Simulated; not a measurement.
# Preparing Li4ZrO4 (Cmcm) as a host crystal, part 2 of 4

Aim: the runs on the perfect crystal Li4ZrO4 (Cmcm) that a defect calculation needs first.

Plane-wave PAW DFT, PBEsol; relaxation of the host's cell and atoms; PAW set soft_1 (the session's first sound run).

So far: Starting point; Host cell relaxation. The relaxed cell has a, b, c = 8.156, 7.312, 6.372 Å (conventional setting).

## (3) Dielectric tensors of the host

The response to a uniform electric field gives the electronic dielectric tensor.

This step: plane-wave PAW DFPT, PBEsol; dielectric tensors, Born charges and zone-centre modes of the host; PAW set soft_1.

eps/input.yaml

```yaml
crystal:
  lattice:
    - [4.0778871643, -3.6559576015, 0.0]
    - [4.0778871643, 3.6559576015, 0.0]
    - [0.0, 0.0, 6.3715415777]
  atoms:
    - { symbol: Li, position: [0.8436318033, 0.8436318033, 0.0] }
    - { symbol: Li, position: [0.8436318033, 0.8436318033, 0.5] }
    - { symbol: Li, position: [0.3998660422, 0.8858648011, 0.25] }
    - { symbol: Li, position: [0.8858648011, 0.3998660422, 0.75] }
    - { symbol: Li, position: [0.1141351989, 0.6001339578, 0.25] }
    - { symbol: Li, position: [0.6001339578, 0.1141351989, 0.75] }
    - { symbol: Li, position: [0.1563681967, 0.1563681967, 0.0] }
    - { symbol: Li, position: [0.1563681967, 0.1563681967, 0.5] }
    - { symbol: Zr, position: [0.3477099745, 0.6522900255, 0.75] }
    - { symbol: Zr, position: [0.6522900255, 0.3477099745, 0.25] }
    - { symbol: O, position: [0.7273151812, 0.6930640316, 0.25] }
    - { symbol: O, position: [0.6930640316, 0.7273151812, 0.75] }
    - { symbol: O, position: [0.7962751823, 0.2037248177, 0.5108729342] }
    - { symbol: O, position: [0.7962751823, 0.2037248177, 0.9891270658] }
    - { symbol: O, position: [0.2037248177, 0.7962751823, 0.0108729342] }
    - { symbol: O, position: [0.2037248177, 0.7962751823, 0.4891270658] }
    - { symbol: O, position: [0.3069359684, 0.2726848188, 0.25] }
    - { symbol: O, position: [0.2726848188, 0.3069359684, 0.75] }
basis:
  ecutwfc: 420
hamiltonian:
  xc: pbesol
  pseudopotentials: { kind: paw, paw: { folder: soft_1 }, xc_functional: pbe }
kpoints:
  mp_grid: { grid: [5, 5, 4] }
scf:
  occupations: { method: fixed }
  max_iter: 100
phonons:
  method: dfpt
  dielectric: true
  rigid_motions: translations
```

Launch:

```console
$ dft run input.yaml --threads 4 --pin off --max-ram 7536MiB --backend cpu --events-out ev --progress --plain --runs-dir out
```

Numbers of over 12 decimals in the logs are rounded to 6 here.

Output:

```text
[...]
Crystal: 18 atoms, lattice volume = 189.981 Å³
Basis set: ecut = 420 eV, 3709 PW (Γ), exchange–correlation on 80×80×96 points (8 copies of the dense FFT grid, shifted against one another)
Bands: 66, of which v1, the nominal top of the filled ones, is band 48 counted from 1 (47 counted from 0)
Symmetry: 8 space group operations
k-points: 51 of 100 (irreducible under 1 space group operation, time reversal used)
[...]
SCF iter   1: F=—  HF=-14392.593389 eV  |F-HF|=—  |Δ(HF+E_count)|=         —  Δρ=5.40e-2  dr2=5.71e0  ethr=3.10e-3  ⟨swp⟩=4.2  Hψ=11590  notcnv=0  defer=655
[...]
SCF iter  11: F=-14391.518651 eV  HF=-14391.518651 eV  |F-HF|=2.36e-11  |Δ(HF+E_count)|=   1.47e-9  Δρ=1.83e-7  dr2=8.63e-11  ethr=1.00e-12  ⟨swp⟩=12.2  Hψ=23022  notcnv=0
SCF 1 converged in 11 iterations: F = -14391.518651 eV  dr2 = 8.63e-11
[...]
NSCF: frozen V_eff on 8 k-points
DFPT response loops at Γ: preconditioner auto → Resta (q_TF=auto, 2.435 Å⁻¹)  ε∞=3.7 (no band partly filled); β = 1.00, the filter's whole step (`scf.mixing.beta` (0.50) is not read by the response loops at its default; [...]
SCF converged after 11 iterations
Free energy (F): -14391.518651 eV
[...]
Internal energy: -14391.518651 eV  (E = F + TS)
E sigma→0 (E₀):  -14391.518651 eV
Fermi energy:    4.380104 eV
[...]
--- Band table (eV; the first three rows and the last of 51) ---
[...]
[... further k-points left out ...]
--- Phonons (Γ-DFPT): 15 representative perturbations + reference, on 51 of 100 k-points (Σ response iterations 60) ---
  k mesh reduced under 1 symmetry operation, with k and −k counted as one. Each operation leaves every solved perturbation unchanged. A smaller set is not considered because the run solves the response to a homogeneous field
  ASR residual: 1.143e-4 → 0.000e0 eV/Å²; symmetrization residual: 2.874e-6 eV/Å²
  ASR residual per site (eV/Å²): 1.88e-5 1.88e-5 9.68e-6 9.68e-6 9.68e-6 9.68e-6 1.88e-5 1.88e-5 1.14e-4 1.14e-4 1.86e-5 1.86e-5 7.62e-5 7.62e-5 7.62e-5 7.62e-5 1.86e-5 1.86e-5
  Γ frequencies (cm⁻¹): 0.00 0.00 0.00 125.00 135.34 139.43 155.98 207.97 214.22 256.21 261.30 262.10 267.98 273.20 281.31 291.11 314.91 329.37 331.52 333.06 340.30 358.86 367.83 368.13 377.01 387.59 401.68 404.83 409.72 409.94 428.43 441.87 444.71 448.74 [...]
  ε∞ (high-frequency dielectric tensor):
        3.421286     0.000000     0.000000
        0.000000     3.221052     0.000000
        0.000000     0.000000     3.393677
  ε⁰ (static dielectric tensor: ions relaxed, cell fixed):
        8.129024    -0.000000    -0.000000
       -0.000000     7.824800    -0.000000
       -0.000000    -0.000000     7.481136
  ε⁰ − ε∞ (ionic part):
        4.707738    -0.000000    -0.000000
       -0.000000     4.603748    -0.000000
       -0.000000    -0.000000     4.087459
  softest optical mode at Γ: 125.00 cm⁻¹; the repairs (sum rule, projections) moved no ω² at Γ by more than (2.78 cm⁻¹)²
  Born effective charges Z* (e; rows j = field, columns β = displacement):
    site 0:
         1.14508    0.00000    0.00000
         0.00000    1.05825   -0.14240
         0.00000    0.12814    0.90674
    site 1:
         1.14508    0.00000    0.00000
         0.00000    1.05825    0.14240
         0.00000   -0.12814    0.90674
    site 2:
         1.00203    0.25468    0.00000
         0.13926    0.97630   -0.00000
         0.00000    0.00000    1.13181
    site 3:
         1.00203   -0.25468    0.00000
        -0.13926    0.97630   -0.00000
         0.00000    0.00000    1.13181
    site 4:
         1.00203   -0.25468    0.00000
        -0.13926    0.97630   -0.00000
         0.00000    0.00000    1.13181
    site 5:
         1.00203    0.25468    0.00000
         0.13926    0.97630   -0.00000
         0.00000    0.00000    1.13181
    site 6:
         1.14508    0.00000    0.00000
         0.00000    1.05825   -0.14240
         0.00000    0.12814    0.90674
    site 7:
         1.14508    0.00000    0.00000
         0.00000    1.05825    0.14240
         0.00000   -0.12814    0.90674
    site 8:
         3.58383   -0.00000    0.00000
        -0.00000    3.13120   -0.00000
         0.00000    0.00000    3.89246
    site 9:
         3.58383   -0.00000    0.00000
         0.00000    3.13120   -0.00000
         0.00000    0.00000    3.89246
    site 10:
        -2.46559   -0.64849    0.00000
[...]
site 11:
[...]
site 12:
[...]
site 13:
[...]
site 14:
[...]
site 15:
[...]
site 16:
[...]
site 17:
[...]
Z* charge neutrality: 1.539e-5 e pre-enforcement
  k-mesh period / interband length: 25.5 Å / 1.11 Å = 22.87 at k = (0.0000, 0.0000, 0.0000), direct gap 4.641 eV — 14 or more, which is no proof of convergence
  optical modes at Γ without the LO–TO term, one row a degenerate level:
      ω (cm⁻¹)  modes    IR ((D/Å)²/amu)
[...]
optical modes at Γ + LO–TO along q̂ = [1.0000, 0.0000, 0.0000]:
      ω (cm⁻¹)  modes    IR ((D/Å)²/amu)
[...]
optical modes at Γ + LO–TO along q̂ = [0.0000, 1.0000, 0.0000]:
      ω (cm⁻¹)  modes    IR ((D/Å)²/amu)
[...]
optical modes at Γ + LO–TO along q̂ = [0.0000, 0.0000, 1.0000]:
      ω (cm⁻¹)  modes    IR ((D/Å)²/amu)
[...]
539.76      1             0.0000
        540.40      1             8.3170
        543.39      1             0.0000
        550.70      1             4.7004
        585.91      1             0.0000
        588.18      1             0.0000
        612.02      1            30.2571
        629.19      1             0.0000
        633.07      1            12.1292
        714.10      1             0.0000
        719.81      1             2.8043
        763.69      1            83.0464
```

Run time: 7 min. Hardware: 4 threads of Arm Neoverse V2, shared host; peak memory 2.8 GiB.

The column dr2 measures how far the density is from self-consistency, as an energy; F and HF (Harris–Foulkes) agree once it is small.

Electronic dielectric tensor:

```
3.42 0.00 0.00
0.00 3.22 0.00
0.00 0.00 3.39
```

Static dielectric tensor:

```
8.13 0.00 0.00
0.00 7.82 0.00
0.00 0.00 7.48
```

The principal values of the electronic dielectric tensor are 3.22, 3.39 and 3.42. The principal values of the static dielectric tensor are 7.48, 7.82 and 8.13.

## (4) Primitive cell on a dense mesh

A dense mesh gives the host's converged energy, against which the supercell's sampling is tested.

This step: plane-wave PAW DFT, PBEsol; single point of the host's primitive cell on a dense mesh; PAW set soft_1.

dense/input.yaml, as its differences from eps/input.yaml of step 3:

```diff
@@ -26,2 +26,3 @@
   ecutwfc: 420
+  xc_grid: 2
 hamiltonian:
@@ -30,9 +31,5 @@
 kpoints:
-  mp_grid: { grid: [5, 5, 4] }
+  mp_grid: { grid: [5, 5, 5] }
 scf:
-  occupations: { method: fixed }
-  max_iter: 100
-phonons:
-  method: dfpt
-  dielectric: true
-  rigid_motions: translations
+  occupations: { method: fermi_dirac, width: 0.01 }
+  max_iter: 80
```

Output:

```text
[...]
Crystal: 18 atoms, lattice volume = 189.981 Å³
Basis set: ecut = 420 eV, 3709 PW (Γ), exchange–correlation on 80×80×90 points (8 copies of the dense FFT grid, shifted against one another)
Bands: 66, of which v1, the nominal top of the filled ones, is band 48 counted from 1 (47 counted from 0)
Symmetry: 8 space group operations
[...]
k-points: 27 of 125
[...]
SCF iter   1: F=—  HF=-14392.592746 eV  |F-HF|=—  |Δ(HF+E_count)|=         —  Δρ=5.40e-2  dr2=5.71e0  ethr=3.10e-3  ⟨swp⟩=6.0  Hψ=7133  notcnv=0  defer=34
[...]
SCF iter   8: F=-14391.518491 eV  HF=-14391.518491 eV  |F-HF|=3.32e-9  |Δ(HF+E_count)|=   1.53e-7  Δρ=2.39e-6  dr2=1.40e-8  ethr=1.98e-10  ⟨swp⟩=2.0  Hψ=2943  notcnv=0
SCF 1 converged in 8 iterations: F = -14391.518491 eV  dr2 = 1.40e-8
[...]
SCF converged after 8 iterations
Free energy (F): -14391.518491 eV
[...]
Internal energy: -14391.518491 eV  (E = F + TS)
E sigma→0 (E₀):  -14391.518491 eV
Fermi energy:    6.586156 eV
[...]
```

Elapsed: 4 s, on 4 threads; peak memory 0.72 GiB.

## (5) Self-consistent run

This step: plane-wave PAW DFT, PBEsol; single point of the defect-free supercell, a test of its k-points; PAW set soft_1.

System of this step: Li4ZrO4 (Cmcm). The cell holds 72 atoms: 32 Li, 8 Zr and 32 O. Its edges and angles: a = 9.698 Å, b = 10.350 Å, c = 10.954 Å, α = 54.1°, β = 59.8°, γ = 66.1°.

pristine.sampling/input.yaml

```yaml
crystal:
  lattice:
    - [0.0, 7.3119152029, 6.3715415777]
    - [8.1557743285, 0.0, 6.3715415777]
    - [8.1557743285, 7.3119152029, 0.0]
  atoms:
    - { symbol: Li, position: [0.0781840983, 0.9218159017, 0.4218159017] }
    - { symbol: Li, position: [0.0781840983, 0.9218159017, 0.9218159017] }
    - { symbol: Li, position: [0.5781840983, 0.4218159017, 0.4218159017] }
    - { symbol: Li, position: [0.5781840983, 0.4218159017, 0.9218159017] }
    - { symbol: Li, position: [0.3281840983, 0.1718159017, 0.1718159017] }
    - { symbol: Li, position: [0.3281840983, 0.1718159017, 0.6718159017] }
    - { symbol: Li, position: [0.8281840983, 0.6718159017, 0.1718159017] }
    - { symbol: Li, position: [0.8281840983, 0.6718159017, 0.6718159017] }
    - { symbol: Li, position: [0.4250669789, 0.8249330211, 0.3179324006] }
    - { symbol: Li, position: [0.4250669789, 0.8249330211, 0.8179324006] }
    - { symbol: Li, position: [0.9250669789, 0.3249330211, 0.3179324006] }
    - { symbol: Li, position: [0.9250669789, 0.3249330211, 0.8179324006] }
    - { symbol: Li, position: [0.4320675994, 0.3179324006, 0.3249330211] }
    - { symbol: Li, position: [0.4320675994, 0.3179324006, 0.8249330211] }
    - { symbol: Li, position: [0.9320675994, 0.8179324006, 0.3249330211] }
    - { symbol: Li, position: [0.9320675994, 0.8179324006, 0.8249330211] }
    - { symbol: Li, position: [0.0679324006, 0.1820675994, 0.1750669789] }
    - { symbol: Li, position: [0.0679324006, 0.1820675994, 0.6750669789] }
    - { symbol: Li, position: [0.5679324006, 0.6820675994, 0.1750669789] }
    - { symbol: Li, position: [0.5679324006, 0.6820675994, 0.6750669789] }
    - { symbol: Li, position: [0.0749330211, 0.6750669789, 0.1820675994] }
    - { symbol: Li, position: [0.0749330211, 0.6750669789, 0.6820675994] }
    - { symbol: Li, position: [0.5749330211, 0.1750669789, 0.1820675994] }
    - { symbol: Li, position: [0.5749330211, 0.1750669789, 0.6820675994] }
    - { symbol: Li, position: [0.4218159017, 0.5781840983, 0.0781840983] }
    - { symbol: Li, position: [0.4218159017, 0.5781840983, 0.5781840983] }
    - { symbol: Li, position: [0.9218159017, 0.0781840983, 0.0781840983] }
    - { symbol: Li, position: [0.9218159017, 0.0781840983, 0.5781840983] }
    - { symbol: Li, position: [0.1718159017, 0.3281840983, 0.3281840983] }
    - { symbol: Li, position: [0.1718159017, 0.3281840983, 0.8281840983] }
    - { symbol: Li, position: [0.6718159017, 0.8281840983, 0.3281840983] }
    - { symbol: Li, position: [0.6718159017, 0.8281840983, 0.8281840983] }
    - { symbol: Zr, position: [0.2011450127, 0.5488549873, 0.4511450127] }
    - { symbol: Zr, position: [0.2011450127, 0.5488549873, 0.9511450127] }
    - { symbol: Zr, position: [0.7011450127, 0.0488549873, 0.4511450127] }
    - { symbol: Zr, position: [0.7011450127, 0.0488549873, 0.9511450127] }
    - { symbol: Zr, position: [0.2988549873, 0.9511450127, 0.0488549873] }
    - { symbol: Zr, position: [0.2988549873, 0.9511450127, 0.5488549873] }
    - { symbol: Zr, position: [0.7988549873, 0.4511450127, 0.0488549873] }
    - { symbol: Zr, position: [0.7988549873, 0.4511450127, 0.5488549873] }
    - { symbol: O, position: [0.2613424094, 0.9886575906, 0.2215320158] }
    - { symbol: O, position: [0.2613424094, 0.9886575906, 0.7215320158] }
    - { symbol: O, position: [0.7613424094, 0.4886575906, 0.2215320158] }
    - { symbol: O, position: [0.7613424094, 0.4886575906, 0.7215320158] }
    - { symbol: O, position: [0.0284679842, 0.7215320158, 0.4886575906] }
    - { symbol: O, position: [0.0284679842, 0.7215320158, 0.9886575906] }
    - { symbol: O, position: [0.5284679842, 0.2215320158, 0.4886575906] }
    - { symbol: O, position: [0.5284679842, 0.2215320158, 0.9886575906] }
    - { symbol: O, position: [0.357298876, 0.1535740583, 0.3464259417] }
    - { symbol: O, position: [0.357298876, 0.1535740583, 0.8464259417] }
    - { symbol: O, position: [0.857298876, 0.6535740583, 0.3464259417] }
    - { symbol: O, position: [0.857298876, 0.6535740583, 0.8464259417] }
    - { symbol: O, position: [0.0964259417, 0.892701124, 0.107298876] }
    - { symbol: O, position: [0.0964259417, 0.892701124, 0.607298876] }
    - { symbol: O, position: [0.5964259417, 0.392701124, 0.107298876] }
    - { symbol: O, position: [0.5964259417, 0.392701124, 0.607298876] }
    - { symbol: O, position: [0.4035740583, 0.607298876, 0.392701124] }
    - { symbol: O, position: [0.4035740583, 0.607298876, 0.892701124] }
    - { symbol: O, position: [0.9035740583, 0.107298876, 0.392701124] }
    - { symbol: O, position: [0.9035740583, 0.107298876, 0.892701124] }
    - { symbol: O, position: [0.142701124, 0.3464259417, 0.1535740583] }
    - { symbol: O, position: [0.142701124, 0.3464259417, 0.6535740583] }
    - { symbol: O, position: [0.642701124, 0.8464259417, 0.1535740583] }
    - { symbol: O, position: [0.642701124, 0.8464259417, 0.6535740583] }
    - { symbol: O, position: [0.4715320158, 0.7784679842, 0.0113424094] }
    - { symbol: O, position: [0.4715320158, 0.7784679842, 0.5113424094] }
    - { symbol: O, position: [0.9715320158, 0.2784679842, 0.0113424094] }
    - { symbol: O, position: [0.9715320158, 0.2784679842, 0.5113424094] }
    - { symbol: O, position: [0.2386575906, 0.5113424094, 0.2784679842] }
    - { symbol: O, position: [0.2386575906, 0.5113424094, 0.7784679842] }
    - { symbol: O, position: [0.7386575906, 0.0113424094, 0.2784679842] }
    - { symbol: O, position: [0.7386575906, 0.0113424094, 0.7784679842] }
basis:
  ecutwfc: 420
  xc_grid: 2
hamiltonian:
  xc: pbesol
  pseudopotentials: { kind: paw, paw: { folder: soft_1 }, xc_functional: pbe }
kpoints:
  mp_grid: { grid: [1, 1, 1], shift: [0.25, 0.25, 0.25] }
scf:
  occupations: { method: fermi_dirac, width: 0.01 }
  max_iter: 80
```

Output:

```text
[...]
Crystal: 72 atoms, lattice volume = 759.925 Å³
Basis set: ecut = 420 eV, 14871 PW (Γ), exchange–correlation on 144×144×150 points (8 copies of the dense FFT grid, shifted against one another)
Bands: 264, of which v1, the nominal top of the filled ones, is band 192 counted from 1 (191 counted from 0)
Symmetry: 8 space group operations
k-points: 1
[...]
SCF iter   1: F=—  HF=-57570.316626 eV  |F-HF|=—  |Δ(HF+E_count)|=         —  Δρ=5.40e-2  dr2=2.29e1  ethr=3.10e-3  ⟨swp⟩=6.0  Hψ=1139  notcnv=0
[...]
SCF iter   7: F=-57566.001004 eV  HF=-57566.001004 eV  |F-HF|=1.89e-7  |Δ(HF+E_count)|=   7.44e-6  Δρ=8.28e-6  dr2=5.25e-7  ethr=1.98e-10  ⟨swp⟩=2.0  Hψ=617  notcnv=0
SCF 1 converged in 7 iterations: F = -57566.001004 eV  dr2 = 5.25e-7
[...]
SCF converged after 7 iterations
Free energy (F): -57566.001004 eV
[...]
Internal energy: -57566.001004 eV  (E = F + TS)
E sigma→0 (E₀):  -57566.001004 eV
Fermi energy:    6.646926 eV
[...]
```

Wall time 5.2 s (4 threads); peak memory 1.4 GiB.

Numbers from this step:

* energy over dense mesh: 0.001013 eV/atom

(Part 2 of 4 ends here.)

[Logs are printed without paths, hosts, clocks, repeated set-up lines and the standing remarks that a program may print on its own settings, such as how far it seeks lower states.]

[Hosts, paths, dates, database ids (printed as entryN), source tags and the programs' standing remarks are cut or masked in the printed files.]

[Runs of the host that timed out are not shown.]

[For some hosts the program warned that the k-mesh of the response run may be too coarse for force constants and the static dielectric constant; such warnings are not always shown.]
